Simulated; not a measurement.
# S on Au(111): change of the work function, part 3 of 3

How does S on the fcc site change the work function of Au(111) as the layer fills?

Plane-wave DFT, PBE, built-in PAW.

So far, work function, upper face (eV): step 2 (the clean slab) 5.16; step 3 (17 atoms, coverage 0.25 ML, cell 2x2) 5.32.

## (4) Adsorbate added, k-mesh 12×12×1, coverage 1 ML

System of this step: Au4S (S/Au(111)). The cell holds 5 atoms: 4 Au and 1 S. Its edges and angles: a = 2.885 Å, b = 2.885 Å, c = 27.133 Å, α = 90.0°, β = 90.0°, γ = 60.0°. Vacuum lies along c.

Another coverage, to see how the dipoles act on each other as their distance changes.

File input.yaml:

```yaml
crystal:
  lattice:
    - [2.8849956672, 0.0, 0.0]
    - [1.4424978336, 2.4984795376, 0.0]
    - [0.0, 0.0, 27.1325818806]
  atoms:
    - { symbol: Au, position: [0.0, 0.0, 0.3317045182] }
    - { symbol: Au, position: [0.3333333333, 0.3333333333, 0.4185222456] }
    - { symbol: Au, position: [0.6666666667, 0.6666666667, 0.5083406592] }
    - { symbol: Au, position: [0.0, 0.0, 0.6004621778] }
    - { symbol: S, position: [0.3333333333, 0.3333333333, 0.6682954818] }
kpoints:
  mp_grid: { grid: [12, 12, 1] }
hamiltonian:
  xc: pbe
scf:
  occupations: { method: fermi_dirac, width: 0.1 }
  convergence: { dr2_threshold: 1.0e-08 }
efield:
  axis: 3
  dipole_correction: true
  ramp_position: 0.97
  ramp_width: 0.06
relax:
  f_tol: 0.02
  max_steps: 60
  constraints: [{ sites: [0, 1] }]
output:
  write_potential: true
  write_density: true
  volumetric_format: npy
```

On the command line:

```
dft run input.yaml --threads 4 --pin off --max-ram 6144MiB --backend cpu --events-out ev --progress --plain --runs-dir out
```

Numbers of over 12 decimals in the logs are rounded to 6 here.

The program printed:

```text
[...]
Crystal: 5 atoms, lattice volume = 195.574 Å³
Basis set: ecut = 420 eV, 3823 PW (Γ), exchange–correlation on 40×40×384 points (8 copies of the dense FFT grid, shifted against one another)
Bands: 50, of which v1, the nominal top of the filled ones, is band 41 counted from 1 (40 counted from 0)
Symmetry: 6 space group operations
[...]
k-points: 19 of 144 (time reversal used)
[...]
SCF iter   1: F=—  HF=-53497.580195 eV  |F-HF|=—  |Δ(HF+E_count)|=         —  Δρ=3.95e-3  dr2=5.98e-1  ethr=1.77e-3  p=-0.020 e·Å  D=-1.85e-2 V/Å  ΔV_dip=0.50 eV  dr2_dipole=3.81e-1  V_vac-E_F(+/−)=5.13/4.63 eV  ⟨swp⟩=9.8  Hψ=4573  notcnv=0  defer=21
[...]
SCF iter   9: F=-53497.564022 eV  HF=-53497.564022 eV  |F-HF|=1.54e-9  |Δ(HF+E_count)|=   5.17e-8  Δρ=8.70e-7  dr2=6.37e-9  ethr=1.22e-11  p=0.004 e·Å  D=3.28e-3 V/Å  ΔV_dip=-0.09 eV  dr2_dipole=2.71e-11  V_vac-E_F(+/−)=5.14/5.23 eV  ⟨swp⟩=8.6  Hψ=6912  notcnv=0
SCF 1 converged in 9 iterations: F = -53497.564022 eV  dr2 = 6.37e-9
[...]
relax step   1: F+E_penalty+E_count = -53497.56402176 eV  Δ(F+E_penalty+E_count) = +0.000e0 eV  max|allowed force component| = 1.839e0 eV/Å  Δτ_max = 0.0000 Å  (9 SCF iters, accepted)
[...]
SCF iter   8: F=-53497.741839 eV  HF=-53497.741839 eV  |F-HF|=2.19e-8  |Δ(HF+E_count)|=   1.16e-7  Δρ=1.48e-6  dr2=5.92e-9  ethr=1.22e-11  p=-0.002 e·Å  D=-2.28e-3 V/Å  ΔV_dip=0.06 eV  dr2_dipole=5.69e-11  V_vac-E_F(+/−)=5.29/5.23 eV  ⟨swp⟩=10.7  Hψ=6937  notcnv=0
SCF 2 converged in 8 iterations: F = -53497.741839 eV  dr2 = 5.92e-9
relax step   2: F+E_penalty+E_count = -53497.74183877 eV  Δ(F+E_penalty+E_count) = -1.778e-1 eV  max|allowed force component| = 7.723e-1 eV/Å  Δτ_max = 0.1139 Å  (8 SCF iters, accepted)
[...]
SCF iter   9: F=-53497.823432 eV  HF=-53497.823432 eV  |F-HF|=6.87e-9  |Δ(HF+E_count)|=   4.14e-8  Δρ=7.24e-7  dr2=1.31e-9  ethr=1.22e-11  p=-0.010 e·Å  D=-8.96e-3 V/Å  ΔV_dip=0.24 eV  dr2_dipole=8.84e-11  V_vac-E_F(+/−)=5.46/5.22 eV  ⟨swp⟩=9.7  Hψ=6494  notcnv=0
SCF 3 converged in 9 iterations: F = -53497.823432 eV  dr2 = 1.31e-9
relax step   3: F+E_penalty+E_count = -53497.82343245 eV  Δ(F+E_penalty+E_count) = -8.159e-2 eV  max|allowed force component| = 1.802e-1 eV/Å  Δτ_max = 0.1695 Å  (9 SCF iters, accepted)
SCF iter   1: F=—  HF=-53497.832295 eV  |F-HF|=—  |Δ(HF+E_count)|=         —  Δρ=2.33e-3  dr2=1.75e-2  ethr=5.30e-4  p=-0.010 e·Å  D=-8.96e-3 V/Å  ΔV_dip=0.24 eV  dr2_dipole=5.36e-3  V_vac-E_F(+/−)=5.48/5.24 eV  ⟨swp⟩=4.6  Hψ=2226  notcnv=0  defer=34
[...]
SCF iter   8: F=-53497.829775 eV  HF=-53497.829775 eV  |F-HF|=1.37e-8  |Δ(HF+E_count)|=   8.82e-9  Δρ=8.03e-7  dr2=1.29e-9  ethr=1.22e-11  p=-0.013 e·Å  D=-1.18e-2 V/Å  ΔV_dip=0.32 eV  dr2_dipole=7.98e-11  V_vac-E_F(+/−)=5.55/5.23 eV  ⟨swp⟩=10.1  Hψ=6669  notcnv=0
SCF 4 converged in 8 iterations: F = -53497.829775 eV  dr2 = 1.29e-9
relax step   4: F+E_penalty+E_count = -53497.82977463 eV  Δ(F+E_penalty+E_count) = -6.342e-3 eV  max|allowed force component| = 8.828e-3 eV/Å  Δτ_max = 0.0841 Å  (8 SCF iters, accepted)
[...]
SCF converged after 8 iterations
Free energy (F): -53497.829775 eV
[...]
Internal energy: -53497.744960 eV  (E = F + TS)
E sigma→0 (E₀):  -53497.787367 eV
Entropy (-TS):   -0.084815 eV (-16.963 meV/atom)
Fermi energy:    4.825770 eV
Dipole field:    D = -0.011823 V/Å  (p = -0.012778 e·Å, saw-weighted, corrected)
Work function:   Φ+ = 5.5465 eV   Φ− = 5.2257 eV
[...]
--- Forces (eV/Å), atoms counted from 1 ---
  atom   1  Au    -0.00000000     0.00000000    -0.53008565
  atom   2  Au     0.00000000     0.00000000     0.52309249
  atom   3  Au    -0.00000000     0.00000000    -0.00017027
  atom   4  Au    -0.00000000     0.00000000     0.00882831
  atom   5  S      0.00000000     0.00000000    -0.00166954
  max |Σ_I F_I| component: 4.66e-6 eV/Å
--- Band table (eV; the first three rows and the last of 19) ---
  k-point 0: bands = [... 37 lower, 2.3309, 2.3309, 2.7663, 2.7663, 4.2489, 7.1049, 7.1049, 7.3853, ... 5 higher]
  k-point 1: bands = [... 37 lower, 2.3316, 2.3792, 2.7725, 2.9321, 4.7427, 6.3725, 6.9457, 7.5916, ... 5 higher]
  k-point 2: bands = [... 37 lower, 2.3222, 2.4185, 2.7849, 3.6068, 4.8222, 5.6131, 6.5548, 8.0707, ... 5 higher]
  k-point 18: bands = [... 37 lower, 2.6518, 2.7662, 4.6633, 7.7410, 7.7624, 7.8058, 8.3015, 9.5690, ... 5 higher]
--- Relaxed structure (4 steps of the walk, 4 accepted, 0 SCFs on fresh bases) ---
  F+E_penalty+E_count = -53497.82977463 eV   max|allowed force component| = 8.828e-3 eV/Å
  atoms:
[...]
- { symbol: Au, position: [0.333333, 0.333333, 0.4185222456] }
    - { symbol: Au, position: [0.666667, 0.666667, 0.509237] }
[...]
- { symbol: S, position: [0.333333, 0.333333, 0.681841] }
```

Elapsed: 13 s, on 4 threads of Intel Xeon 6975P-C (Granite Rapids), shared host; peak memory 0.63 GiB; 49 s of CPU time.

Relaxation path:

```csv
step,energy less that of the first step (eV),largest force component (eV/Å)
1,0.0000,1.8386
2,-0.1778,0.7723
3,-0.2594,0.1802
4,-0.2658,0.0088
```

The run keeps the 6 symmetry operations that it works with, so distortions that break them were not tested.

The atoms that moved most (Å):

```csv
atom,dx,dy,dz,length
S5,0.000,0.000,0.368,0.368
Au4,0.000,0.000,-0.026,0.026
Au3,0.000,0.000,0.024,0.024
```

The relaxed structure:

```xyz
5
Lattice="2.8850 0.0000 0.0000 1.4425 2.4985 0.0000 0.0000 0.0000 27.1326" Properties=species:S:1:pos:R:3
Au    0.0000    0.0000    9.0000
Au    1.4425    0.8328   11.3556
Au    2.8850    1.6657   13.8169
Au    0.0000    0.0000   16.2662
S     1.4425    0.8328   18.5001
```

Numbers from this step:

- energy at zero smearing: -53497.7874 eV
- work function, upper face: 5.546 eV
- work function, lower face: 5.226 eV
- dipole along the normal: -0.01278 e·Å
- step between the vacuum levels: 0.3208 eV

Running mean over 2.356 Å of the planar mean; the ramp of the sawtooth is left out. The electron's electrostatic potential energy less the Fermi level by z:

z (Å), electron's electrostatic potential energy less the Fermi level (eV) and a bar from the least value:
```
      3.5       5.23 #############################
      4.0       5.23 #############################
      4.5       5.22 #############################
      5.0       5.22 #############################
      5.5       5.21 #############################
      6.0       5.16 #############################
      6.5       4.98 #############################
      7.0       4.15 ###########################
      7.5       1.20 #####################
      8.0      -3.34 ###########
      8.5      -6.97 ####
      9.0      -8.19 #
      9.5      -8.47 
     10.0      -8.58 
     10.5      -8.65 
     11.0      -8.69 
     11.5      -8.61 
     12.0      -8.12 #
     12.5      -7.75 ##
     13.0      -7.90 ##
     13.5      -8.41 #
     14.0      -8.49 
     14.5      -8.07 #
     15.0      -7.80 ##
     15.5      -8.02 #
     16.0      -8.52 
     16.5      -8.63 
     17.0      -8.32 #
     17.5      -7.14 ###
     18.0      -5.48 #######
     18.5      -4.21 #########
     19.0      -3.12 ############
     19.5      -0.45 #################
     20.0       2.86 ########################
     20.5       4.92 #############################
     21.0       5.42 ##############################
     21.5       5.52 ##############################
     22.0       5.54 ##############################
     22.5       5.55 ##############################
     23.0       5.55 ##############################
     23.5       5.55 ##############################
     24.0       5.55 ##############################
```

The relaxation took 4 steps and lowered the energy by 0.27 eV; the largest force on the free atoms ends at 0.0088 eV/Å.

The covered face has 5.55 eV, +0.39 eV against the clean one; the bare back face has moved by +0.14 eV, a measure of how thin the slab is.

## (5) Work function against coverage

This step: plane-wave DFT, PBE, built-in PAW; work function against coverage.

The runs are now put side by side.

This step gave:

```
work function of the clean face     : 5.161 eV
largest change of the work function : 0.3854 eV
```

Table of work function of the covered face by coverage:

```csv
coverage (adsorbates/nm²),work function of the covered face (eV)
0.00,5.16
3.47,5.32
13.87,5.55
```

The dipole per adsorbate comes from the change of the cell's dipole. Coverage, by row:

```csv
coverage (1/nm²),coverage (ML),work function (eV),change (eV),"dipole per adsorbate, positive end outwards (debye)",mean height of the added atoms over the highest substrate atom (Å)
3.468,0.25,5.315,0.154,-0.084,1.652
13.87,1,5.546,0.3854,-0.048,2.234
```

## (6) What came out

| Item | Value |
| --- | --- |
| work function of the clean face | 5.16 eV |
| work function at 0.25 ML | 5.32 eV |
| work function at 1 ML | 5.55 eV |
| dipole per adsorbate at 0.25 ML, positive end outwards | -0.08 D |

What this shows: S raises the work function of Au(111) at the lowest coverage, by 0.15 eV: the adsorbate layer has its negative end outwards. At the highest coverage the adsorbates are pressed to about 2.9 Å, closer than unbonded atoms of this kind usually come, so a real layer may not reach it. The slab has 4 layers, at the tabulated experimental lattice constant, one starting site was run, and quantum-size effects of a slab this thin can reach one or two tenths of an eV.

[Logs are printed without paths, hosts, clocks, repeated set-up lines and the standing remarks that a program may print on its own settings, such as how far it seeks lower states.]

[Hosts, paths, dates, database ids (printed as entryN), source tags and the programs' standing remarks are cut or masked in the printed files.]

[Maps of the electrostatic potential energy from the program leave out the sawtooth potential of an applied field or a dipole correction, so their vacuum need not be flat; planar profiles and work functions include it.]
